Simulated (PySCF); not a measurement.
The group X on ethyl-X is varied. All species are isolated molecules in the gas phase. One relaxed conformer stands for each flexible species; it need not be the lowest. Strings in code marks are SMILES.

Level of theory: B3LYP-D3(BJ)/def2-TZVP run with PySCF 2.14.0. B3LYP has the VWN-RPA correlation part, as in Gaussian. Excitations are Tamm–Dancoff values on a coarser integration grid. The basis has no diffuse functions, so Rydberg states are missing or too high.

| species | S1 oscillator strength | S1–T1 gap (TDA) (eV) |
|---|---|---|
| X = ethyl (`CCCC` (C–C–C–C torsion 180°)) | 0.000 | 0.28 |
| X = methoxy | 0.023 | 0.19 |
| X = amino | 0.024 | 0.34 |
| X = formyl (`CCC=O` (C–C–C–O torsion 124°)) | 0.000 | 0.63 |
| X = acetyl | 0.000 | 0.60 |
| X = selanyl (`CC[SeH]` (C–C–Se–H torsion 63°)) | 0.001 | 0.48 |
| X = difluoromethyl (`CCC(F)F` (C–C–C–F torsion 179°)) | 0.009 | 0.29 |
| X = cyclopropyl (`CCC1CC1` (C–C–C–C torsion 155°)) | 0.017 | 0.19 |
